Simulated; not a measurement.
# S on Au(111): change of the work function

How does S on the fcc site change the work function of Au(111) as the layer fills?

Calculated with an electronic-structure code; plane-wave DFT, PBE, built-in PAW.

## (1) The structure

The cell holds 4 atoms: 4 Au. Cell: a = 2.885 Å, b = 2.885 Å, c = 25.067 Å, α = 90.0°, β = 90.0°, γ = 60.0°. Vacuum lies along c.

## (2) The clean slab

The bare slab comes first, as the zero from which every change is counted. The two lowest layers are held at bulk places and the upper ones relax. The dipole correction removes the false field that a one-sided slab makes across the periodic vacuum, so each face gets a flat vacuum level of its own.

File input.yaml:

```yaml
crystal:
  lattice:
    - [2.8849956672, 0.0, 0.0]
    - [1.4424978336, 2.4984795376, 0.0]
    - [0.0, 0.0, 25.0667672949]
  atoms:
    - { symbol: Au, position: [0.0, 0.0, 0.3590411118] }
    - { symbol: Au, position: [0.3333333333, 0.3333333333, 0.4530137039] }
    - { symbol: Au, position: [0.6666666667, 0.6666666667, 0.5469862961] }
    - { symbol: Au, position: [0.0, 0.0, 0.6409588882] }
kpoints:
  mp_grid: { grid: [12, 12, 1] }
hamiltonian:
  xc: pbe
scf:
  occupations: { method: fermi_dirac, width: 0.1 }
  convergence: { dr2_threshold: 1.0e-08 }
efield:
  axis: 3
  dipole_correction: true
  ramp_position: 0.97
  ramp_width: 0.06
relax:
  f_tol: 0.02
  max_steps: 60
  constraints: [{ sites: [0, 1] }]
output:
  write_potential: true
  write_density: true
  volumetric_format: npy
```

On the command line:

```
dft run input.yaml --threads 4 --pin off --max-ram 6144MiB --backend cpu --events-out ev --progress --plain --runs-dir out
```

Numbers of over 12 decimals in the logs are rounded to 6 here.

The program printed:

```text
Engine: dft, x86_64-unknown-linux-gnu
Pseudopotentials: kind: paw
Pseudopotential: Au, paw, valence charge 19, recommended cutoff 420 eV (normal), Au.paw
Functional definition: PBE
  parameter kappa = 0.804
  parameter beta = 0.066725
  exchange = pbe_x(kappa = kappa, mu = beta*pi^2/3)
  correlation = pbe_c(beta = beta)
Crystal: 4 atoms, lattice volume = 180.684 Å³
Basis set: ecut = 420 eV, 3551 PW (Γ), exchange–correlation on 40×40×360 points (8 copies of the dense FFT grid, shifted against one another)
Bands: 46, of which v1, the nominal top of the filled ones, is band 38 counted from 1 (37 counted from 0)
Symmetry: 6 space group operations
k-points: 19 of 144 (time reversal used)
Non-local potential: Au, projectors of the file, l = 0: 3, l = 1: 2, l = 2: 2, l = 3: 1
PAW form: soft (Blöchl's): semilocal exchange-correlation on the pseudo side does not see the compensation charge
PAW one-centre angular grid: Au, 590 points (default); XC on 64 Gauss nodes
Initial density: superposition of atomic densities (neutral atoms: chi_scale 0, normalization atom), corrected by the library's trained network
Initial wavefunctions: pseudopotential atomic-orbital guess
Functional: x = pbe(κ = 0.804, μ = 0.219515), c = pbe(β = 0.066725)
SCF iter   1: F=—  HF=-52596.643584 eV  |F-HF|=—  |Δ(HF+E_count)|=         —  Δρ=2.65e-3  dr2=1.90e-1  ethr=1.77e-3  p=0.000 e·Å  D=2.65e-13 V/Å  ΔV_dip=-0.00 eV  dr2_dipole=3.35e-8  V_vac-E_F(+/−)=4.66/4.66 eV  ⟨swp⟩=8.5  Hψ=3805  notcnv=0  defer=13
efield: sawtooth ramp at fractional position 0.9700 (set: `efield.ramp_position`, or a place that a band, a saddle search or an elastic batch's reference lends), width 0.0600; the density the first Hamiltonian is built on has a dipole p = 0.000 e·Å; the dipole correction subtracts the counter field D = 2.65e-13 V/Å, which shifts the + side's vacuum level by -0.00 eV against the − side's; the planar-averaged density in the ramp window peaks in size at 8.1e-6 e/Å³
preconditioner: auto → LDOS  [metal: Δε(μ)=0.172 eV  Ē_g=9.110 eV  σ=0.100 eV  W_gap=0.38  n_scr=18 (ndim 8)  ℏωp=18.3 eV  f_vac=0.579  D(μ)=1.84/eV (n_scr^D=10)  β→1.0]
SCF iter   2: F=—  HF=-52596.644380 eV  |F-HF|=—  |Δ(HF+E_count)|=   7.96e-4  Δρ=2.54e-3  dr2=2.99e-2  ethr=2.50e-4  p=-0.000 e·Å  D=-4.26e-5 V/Å  ΔV_dip=0.00 eV  dr2_dipole=1.06e-8  V_vac-E_F(+/−)=5.15/5.15 eV  ⟨swp⟩=2.2  Hψ=1469  notcnv=0  defer=30
SCF iter   3: F=—  HF=-52596.638970 eV  |F-HF|=—  |Δ(HF+E_count)|=   5.41e-3  Δρ=5.04e-4  dr2=1.80e-3  ethr=3.94e-5  p=-0.000 e·Å  D=-1.46e-5 V/Å  ΔV_dip=0.00 eV  dr2_dipole=1.41e-8  V_vac-E_F(+/−)=5.06/5.05 eV  ⟨swp⟩=2.0  Hψ=1309  notcnv=0  defer=30
SCF iter   4: F=—  HF=-52596.638911 eV  |F-HF|=—  |Δ(HF+E_count)|=   5.96e-5  Δρ=2.39e-4  dr2=4.64e-4  ethr=2.37e-6  p=-0.000 e·Å  D=-5.97e-6 V/Å  ΔV_dip=0.00 eV  dr2_dipole=7.45e-11  V_vac-E_F(+/−)=5.08/5.08 eV  ⟨swp⟩=2.3  Hψ=1444  notcnv=0  defer=30
SCF iter   5: F=—  HF=-52596.638848 eV  |F-HF|=—  |Δ(HF+E_count)|=   6.31e-5  Δρ=6.27e-5  dr2=1.28e-5  ethr=6.10e-7  p=-0.000 e·Å  D=-2.82e-6 V/Å  ΔV_dip=0.00 eV  dr2_dipole=2.77e-11  V_vac-E_F(+/−)=5.09/5.09 eV  ⟨swp⟩=2.1  Hψ=1264  notcnv=0  defer=30
SCF iter   6: F=—  HF=-52596.638830 eV  |F-HF|=—  |Δ(HF+E_count)|=   1.77e-5  Δρ=1.93e-5  dr2=5.64e-7  ethr=1.69e-8  p=-0.000 e·Å  D=-1.45e-6 V/Å  ΔV_dip=0.00 eV  dr2_dipole=5.30e-11  V_vac-E_F(+/−)=5.09/5.09 eV  ⟨swp⟩=3.1  Hψ=1629  notcnv=0  defer=30
SCF iter   7: F=—  HF=-52596.638889 eV  |F-HF|=—  |Δ(HF+E_count)|=   5.91e-5  Δρ=6.30e-6  dr2=5.34e-8  ethr=7.43e-10  p=-0.000 e·Å  D=-6.50e-7 V/Å  ΔV_dip=0.00 eV  dr2_dipole=2.04e-11  V_vac-E_F(+/−)=5.09/5.09 eV  ⟨swp⟩=2.0  Hψ=1291  notcnv=0  defer=30
SCF iter   8: F=-52596.638889 eV  HF=-52596.638889 eV  |F-HF|=8.76e-9  |Δ(HF+E_count)|=   2.58e-7  Δρ=1.32e-6  dr2=2.75e-9  ethr=1.32e-11  p=-0.000 e·Å  D=-7.74e-8 V/Å  ΔV_dip=0.00 eV  dr2_dipole=1.19e-13  V_vac-E_F(+/−)=5.09/5.09 eV  ⟨swp⟩=10.5  Hψ=6252  notcnv=0
SCF 1 converged in 8 iterations: F = -52596.638889 eV  dr2 = 2.75e-9
  greatest PAW one-centre occupation: 1.000 electrons in one spin orbital (limit 2), on the Au atom at site 0 (counted from 0), in its partial waves of l = 0
relax step   1: F+E_penalty+E_count = -52596.63888925 eV  Δ(F+E_penalty+E_count) = +0.000e0 eV  max|allowed force component| = 4.529e-1 eV/Å  Δτ_max = 0.0000 Å  (8 SCF iters, accepted)
Initial density: handed on by an earlier stage of this run
Initial wavefunctions: those handed on with the density
iter 1 solved again at ethr=6.60e-5 eV; its pass at ethr=3.10e-3 eV (dr2=5.02e-2 eV) is discarded
SCF iter   1: F=—  HF=-52596.690363 eV  |F-HF|=—  |Δ(HF+E_count)|=         —  Δρ=5.26e-3  dr2=5.37e-2  ethr=6.60e-5  p=0.000 e·Å  D=2.12e-6 V/Å  ΔV_dip=-0.00 eV  dr2_dipole=6.16e-4  V_vac-E_F(+/−)=5.11/5.11 eV  ⟨swp⟩=2.0  Hψ=3735  notcnv=0  defer=19
efield: sawtooth ramp at fractional position 0.9700 (set: `efield.ramp_position`, or a place that a band, a saddle search or an elastic batch's reference lends), width 0.0600; the density the first Hamiltonian is built on has a dipole p = 0.000 e·Å; the dipole correction subtracts the counter field D = 2.12e-6 V/Å, which shifts the + side's vacuum level by -0.00 eV against the − side's; the planar-averaged density in the ramp window peaks in size at 1.2e-5 e/Å³
preconditioner: auto → LDOS  [metal: Δε(μ)=0.042 eV  Ē_g=9.104 eV  σ=0.100 eV  W_gap=0.10  n_scr=18 (ndim 8)  ℏωp=18.3 eV  f_vac=0.572  D(μ)=2.06/eV (n_scr^D=10)  β→1.0]
SCF iter   2: F=—  HF=-52596.694753 eV  |F-HF|=—  |Δ(HF+E_count)|=   4.39e-3  Δρ=3.93e-3  dr2=9.20e-2  ethr=6.60e-5  p=0.004 e·Å  D=3.99e-3 V/Å  ΔV_dip=-0.10 eV  dr2_dipole=1.25e-2  V_vac-E_F(+/−)=4.99/5.09 eV  ⟨swp⟩=2.4  Hψ=1486  notcnv=0  defer=19
SCF iter   3: F=—  HF=-52596.676901 eV  |F-HF|=—  |Δ(HF+E_count)|=   1.79e-2  Δρ=6.43e-4  dr2=3.08e-3  ethr=6.60e-5  p=-0.002 e·Å  D=-1.74e-3 V/Å  ΔV_dip=0.04 eV  dr2_dipole=9.43e-4  V_vac-E_F(+/−)=5.14/5.10 eV  ⟨swp⟩=2.1  Hψ=1442  notcnv=0  defer=19
SCF iter   4: F=—  HF=-52596.676883 eV  |F-HF|=—  |Δ(HF+E_count)|=   1.81e-5  Δρ=3.74e-4  dr2=7.20e-4  ethr=4.05e-6  p=-0.002 e·Å  D=-2.42e-3 V/Å  ΔV_dip=0.06 eV  dr2_dipole=5.96e-5  V_vac-E_F(+/−)=5.15/5.09 eV  ⟨swp⟩=2.1  Hψ=1311  notcnv=0  defer=22
SCF iter   5: F=—  HF=-52596.676742 eV  |F-HF|=—  |Δ(HF+E_count)|=   1.42e-4  Δρ=7.00e-5  dr2=3.56e-5  ethr=9.47e-7  p=-0.003 e·Å  D=-3.00e-3 V/Å  ΔV_dip=0.08 eV  dr2_dipole=5.36e-6  V_vac-E_F(+/−)=5.17/5.09 eV  ⟨swp⟩=2.1  Hψ=1300  notcnv=0  defer=22
[...]
efield: sawtooth ramp at fractional position 0.9700 (set: `efield.ramp_position`, or a place that a band, a saddle search or an elastic batch's reference lends), width 0.0600; the density the first Hamiltonian is built on has a dipole p = -0.003 e·Å; the dipole correction subtracts the counter field D = -2.99e-3 V/Å, which shifts the + side's vacuum level by +0.08 eV against the − side's; the planar-averaged density in the ramp window peaks in size at 1.1e-5 e/Å³
preconditioner: auto → LDOS  [metal: Δε(μ)=0.030 eV  Ē_g=9.090 eV  σ=0.100 eV  W_gap=0.07  n_scr=18 (ndim 8)  ℏωp=18.3 eV  f_vac=0.571  D(μ)=2.08/eV (n_scr^D=10)  β→1.0]
SCF iter   2: F=—  HF=-52596.680188 eV  |F-HF|=—  |Δ(HF+E_count)|=   1.90e-5  Δρ=1.03e-3  dr2=4.91e-3  ethr=7.51e-6  p=-0.001 e·Å  D=-1.07e-3 V/Å  ΔV_dip=0.03 eV  dr2_dipole=1.07e-3  V_vac-E_F(+/−)=5.12/5.09 eV  ⟨swp⟩=2.3  Hψ=1669  notcnv=0  defer=32
SCF iter   3: F=—  HF=-52596.679187 eV  |F-HF|=—  |Δ(HF+E_count)|=   1.00e-3  Δρ=1.75e-4  dr2=8.20e-5  ethr=6.46e-6  p=-0.003 e·Å  D=-2.60e-3 V/Å  ΔV_dip=0.07 eV  dr2_dipole=9.63e-6  V_vac-E_F(+/−)=5.16/5.09 eV  ⟨swp⟩=2.0  Hψ=1319  notcnv=0  defer=32
SCF iter   4: F=—  HF=-52596.679180 eV  |F-HF|=—  |Δ(HF+E_count)|=   7.17e-6  Δρ=6.40e-5  dr2=1.93e-5  ethr=1.08e-7  p=-0.003 e·Å  D=-2.59e-3 V/Å  ΔV_dip=0.06 eV  dr2_dipole=7.14e-6  V_vac-E_F(+/−)=5.15/5.09 eV  ⟨swp⟩=3.1  Hψ=1610  notcnv=0  defer=32
SCF iter   5: F=—  HF=-52596.679200 eV  |F-HF|=—  |Δ(HF+E_count)|=   2.01e-5  Δρ=3.22e-5  dr2=5.78e-6  ethr=2.54e-8  p=-0.003 e·Å  D=-2.71e-3 V/Å  ΔV_dip=0.07 eV  dr2_dipole=1.91e-6  V_vac-E_F(+/−)=5.16/5.09 eV  ⟨swp⟩=2.3  Hψ=1097  notcnv=0  defer=32
SCF iter   6: F=—  HF=-52596.679242 eV  |F-HF|=—  |Δ(HF+E_count)|=   4.14e-5  Δρ=7.79e-6  dr2=3.30e-7  ethr=7.61e-9  p=-0.003 e·Å  D=-2.76e-3 V/Å  ΔV_dip=0.07 eV  dr2_dipole=1.30e-7  V_vac-E_F(+/−)=5.16/5.09 eV  ⟨swp⟩=2.6  Hψ=1367  notcnv=0  defer=32
SCF iter   7: F=-52596.679242 eV  HF=-52596.679242 eV  |F-HF|=2.74e-8  |Δ(HF+E_count)|=  8.37e-10  Δρ=2.01e-6  dr2=8.83e-9  ethr=1.32e-11  p=-0.003 e·Å  D=-2.78e-3 V/Å  ΔV_dip=0.07 eV  dr2_dipole=7.45e-10  V_vac-E_F(+/−)=5.16/5.09 eV  ⟨swp⟩=8.9  Hψ=6689  notcnv=0
SCF 3 converged in 7 iterations: F = -52596.679242 eV  dr2 = 8.83e-9
relax step   3: F+E_penalty+E_count = -52596.67924179 eV  Δ(F+E_penalty+E_count) = -2.442e-3 eV  max|allowed force component| = 3.338e-2 eV/Å  Δτ_max = 0.0445 Å  (7 SCF iters, accepted)
SCF iter   1: F=—  HF=-52596.679304 eV  |F-HF|=—  |Δ(HF+E_count)|=         —  Δρ=2.15e-4  dr2=1.30e-4  ethr=1.62e-6  p=-0.003 e·Å  D=-2.78e-3 V/Å  ΔV_dip=0.07 eV  dr2_dipole=2.24e-5  V_vac-E_F(+/−)=5.16/5.09 eV  ⟨swp⟩=3.0  Hψ=1833  notcnv=0  defer=33
efield: sawtooth ramp at fractional position 0.9700 (set: `efield.ramp_position`, or a place that a band, a saddle search or an elastic batch's reference lends), width 0.0600; the density the first Hamiltonian is built on has a dipole p = -0.003 e·Å; the dipole correction subtracts the counter field D = -2.78e-3 V/Å, which shifts the + side's vacuum level by +0.07 eV against the − side's; the planar-averaged density in the ramp window peaks in size at 1.2e-5 e/Å³
preconditioner: auto → LDOS  [metal: Δε(μ)=0.025 eV  Ē_g=9.092 eV  σ=0.100 eV  W_gap=0.06  n_scr=18 (ndim 8)  ℏωp=18.3 eV  f_vac=0.571  D(μ)=2.08/eV (n_scr^D=10)  β→1.0]
SCF iter   2: F=—  HF=-52596.679323 eV  |F-HF|=—  |Δ(HF+E_count)|=   1.85e-5  Δρ=1.39e-4  dr2=8.09e-5  ethr=1.71e-7  p=-0.003 e·Å  D=-3.01e-3 V/Å  ΔV_dip=0.08 eV  dr2_dipole=1.09e-5  V_vac-E_F(+/−)=5.17/5.09 eV  ⟨swp⟩=2.6  Hψ=1757  notcnv=0  defer=33
SCF iter   3: F=—  HF=-52596.679311 eV  |F-HF|=—  |Δ(HF+E_count)|=   1.18e-5  Δρ=2.59e-5  dr2=1.41e-6  ethr=1.06e-7  p=-0.003 e·Å  D=-2.83e-3 V/Å  ΔV_dip=0.07 eV  dr2_dipole=1.28e-7  V_vac-E_F(+/−)=5.16/5.09 eV  ⟨swp⟩=2.0  Hψ=1266  notcnv=0  defer=33
SCF iter   4: F=—  HF=-52596.679345 eV  |F-HF|=—  |Δ(HF+E_count)|=   3.41e-5  Δρ=7.47e-6  dr2=1.30e-7  ethr=1.86e-9  p=-0.003 e·Å  D=-2.85e-3 V/Å  ΔV_dip=0.07 eV  dr2_dipole=3.25e-9  V_vac-E_F(+/−)=5.16/5.09 eV  ⟨swp⟩=2.8  Hψ=1607  notcnv=0  defer=33
SCF iter   5: F=-52596.679345 eV  HF=-52596.679345 eV  |F-HF|=1.64e-8  |Δ(HF+E_count)|=   1.70e-9  Δρ=1.58e-6  dr2=5.82e-9  ethr=1.32e-11  p=-0.003 e·Å  D=-2.84e-3 V/Å  ΔV_dip=0.07 eV  dr2_dipole=1.46e-10  V_vac-E_F(+/−)=5.16/5.09 eV  ⟨swp⟩=8.4  Hψ=6500  notcnv=0
SCF 4 converged in 5 iterations: F = -52596.679345 eV  dr2 = 5.82e-9
relax step   4: F+E_penalty+E_count = -52596.67934504 eV  Δ(F+E_penalty+E_count) = -1.032e-4 eV  max|allowed force component| = 3.324e-4 eV/Å  Δτ_max = 0.0072 Å  (5 SCF iters, accepted)
NSCF: frozen V_eff on 19 k-points
the band table was solved once a step of the walk had ended and its energy, with any forces and stress, was formed, with the checks that follow a solve (4847 applications of the Hamiltonian). They found nothing against the state; the energy, forces and stress were not computed again (output.eigenvalues in the input reference)
WARN: The input density's exchange-correlation potential varies sharply where the density is thin. Do not read a vacuum level from v_tot or v_xc, or from such a field of the output density. On a cell that repeats whose density bears no net charge and no dipole along the vacuum's axis use v_es (v_loc + v_h of the components); under efield.dipole_correction with no amplitude use v_es + v_field, which holds any external [...]
SCF converged after 5 iterations
Free energy (F): -52596.679345 eV
Harris-Foulkes:  -52596.679345 eV  (|F-HF|=1.64e-8)
Internal energy: -52596.616976 eV  (E = F + TS)
E sigma→0 (E₀):  -52596.648161 eV
Entropy (-TS):   -0.062369 eV (-15.592 meV/atom)
Fermi energy:    4.576791 eV
Dipole field:    D = -0.002861 V/Å  (p = -0.002857 e·Å, saw-weighted, corrected)
Work function:   Φ+ = 5.1611 eV   Φ− = 5.0894 eV
Levels:          The Fermi level and band energies are counted from a zero that moves with the ramp; work functions are not
--- Per-component energies (eV) ---
  E_band       = -2028.269017
  E_kinetic    = 2417.174754
  E_local      = -123812.550985  (includes V_loc(G=0)·N_el)
  E_nonlocal   = 297.482365
  E_hartree    = 60807.444107
  E_xc         = -909.996382
  E_vxc        = -1098.008812  (∫ρ·V_xc dr)
  E_paw        = -38827.364877  (= ΣΔE_a)
  E_vpaw       = -1447.265218  (= ΣTr[D̂ρ^β])
  E_aug_tail   = 0.005791  (compensation charges beyond the density's cutoff)
  E_efield     = 0.000004  (sawtooth field / dipole correction)
  E_vefield    = 0.016681  (∫n·V_field dr)
  E_ewald      = 47431.188248
  E_smearing   = -0.062369  (= −TS)
  E_closure    = -0.000000  (closes the sum)
  Σ components = -52596.679345   (vs F -52596.679345, Δ=0.00e0)
--- Forces (eV/Å), atoms counted from 1 ---
  atom   1  Au    -0.00000000     0.00000000    -0.46100365
  atom   2  Au     0.00000000    -0.00000000     0.46099642
  atom   3  Au     0.00000000    -0.00000000    -0.00028456
  atom   4  Au     0.00000000    -0.00000000     0.00033236
  max |Σ_I F_I| component: 4.06e-5 eV/Å
--- Band table (eV; the first three rows and the last of 19) ---
  k-point 0: bands = [... 34 lower, 1.7691, 2.2535, 2.2535, 2.5120, 2.5120, 3.2454, 4.5875, 8.8871, ... 4 higher]
  k-point 1: bands = [... 34 lower, 1.7913, 1.9875, 2.2470, 2.3346, 2.5176, 3.6533, 5.1813, 8.9999, ... 4 higher]
  k-point 2: bands = [... 34 lower, 1.7371, 1.7451, 2.2250, 2.5297, 2.6213, 4.3338, 6.3960, 9.3547, ... 4 higher]
  k-point 18: bands = [... 34 lower, 2.3516, 2.3787, 7.4935, 7.5162, 7.5524, 8.1112, 9.4211, 9.4522, ... 4 higher]
--- Relaxed structure (4 steps of the walk, 4 accepted, 0 SCFs on fresh bases) ---
  F+E_penalty+E_count = -52596.67934504 eV   max|allowed force component| = 3.324e-4 eV/Å
  atoms:
    - { symbol: Au, position: [0.0, 0.0, 0.359041] }
    - { symbol: Au, position: [0.333333, 0.333333, 0.453014] }
    - { symbol: Au, position: [0.666667, 0.666667, 0.550234] }
    - { symbol: Au, position: [1.4451643282996618e-17, 0, 0.649948] }
```

Wall time 11 s (4 threads of Intel Xeon 6975P-C (Granite Rapids), shared host); peak memory 0.6 GiB.

The steps of the relaxation:

```csv
step,energy less that of the first step (eV),largest force component (eV/Å)
1,0.0000,0.4529
2,-0.0379,0.1601
3,-0.0404,0.0334
4,-0.0405,0.0003
```

Forces are held to the 6 operations that the run works with; a distortion that breaks them can't arise in this run.

The atoms that moved most (Å):

```csv
atom,dx,dy,dz,length
Au4,0.000,0.000,0.225,0.225
Au3,0.000,0.000,0.081,0.081
```

The relaxed structure:

```cif
data_structure
_symmetry_space_group_name_H-M 'P 1'
_symmetry_Int_Tables_number 1
_cell_length_a 2.8850
_cell_length_b 2.8850
_cell_length_c 25.0668
_cell_angle_alpha 90.000
_cell_angle_beta 90.000
_cell_angle_gamma 60.000
_cell_volume 180.68
loop_
_atom_site_label
_atom_site_type_symbol
_atom_site_fract_x
_atom_site_fract_y
_atom_site_fract_z
_atom_site_occupancy
Au1 Au 0.00000 0.00000 0.35904 1
Au2 Au 0.33333 0.33333 0.45301 1
Au3 Au 0.66667 0.66667 0.55023 1
Au4 Au 0.00000 0.00000 0.64995 1
```

This step gave:

| Property | Result |
| --- | --- |
| energy at zero smearing | -52596.6482 eV |
| work function, upper face | 5.161 eV |
| work function, lower face | 5.089 eV |
| dipole along the normal | -0.002857 e·Å |
| step between the vacuum levels | 0.07172 eV |

Running mean over 2.356 Å of the planar mean; the ramp of the sawtooth is left out. The electron's electrostatic potential energy less the Fermi level by z:

z (Å), electron's electrostatic potential energy less the Fermi level (eV) and a bar from the least value:
```
      3.5       5.09 ##############################
      4.0       5.09 ##############################
      4.5       5.09 ##############################
      5.0       5.09 ##############################
      5.5       5.07 ##############################
      6.0       5.03 ##############################
      6.5       4.84 #############################
      7.0       4.02 ############################
      7.5       1.06 #####################
      8.0      -3.47 ###########
      8.5      -7.10 ####
      9.0      -8.30 #
      9.5      -8.57 
     10.0      -8.66 
     10.5      -8.70 
     11.0      -8.73 
     11.5      -8.66 
     12.0      -8.28 #
     12.5      -8.00 ##
     13.0      -8.13 #
     13.5      -8.52 
     14.0      -8.47 #
     14.5      -7.78 ##
     15.0      -7.31 ###
     15.5      -7.54 ###
     16.0      -8.13 #
     16.5      -7.87 ##
     17.0      -5.77 ######
     17.5      -1.46 ################
     18.0       2.69 #########################
     18.5       4.60 #############################
     19.0       5.02 ##############################
     19.5       5.13 ##############################
     20.0       5.15 ##############################
     20.5       5.16 ##############################
     21.0       5.16 ##############################
     21.5       5.16 ##############################
     22.0       5.16 ##############################
```

The relaxation took 4 steps and lowered the energy by 0.040 eV; the largest force on the free atoms ends at 3.3e-4 eV/Å.

The work function of the upper face is 5.16 eV.

(Continued in part 2 of 3.)

[Logs are printed without paths, hosts, clocks, repeated set-up lines and the standing remarks that a program may print on its own settings, such as how far it seeks lower states.]

[Hosts, paths, dates, database ids (printed as entryN), source tags and the programs' standing remarks are cut or masked in the printed files.]

[Maps of the electrostatic potential energy from the program leave out the sawtooth potential of an applied field or a dipole correction, so their vacuum need not be flat; planar profiles and work functions include it.]
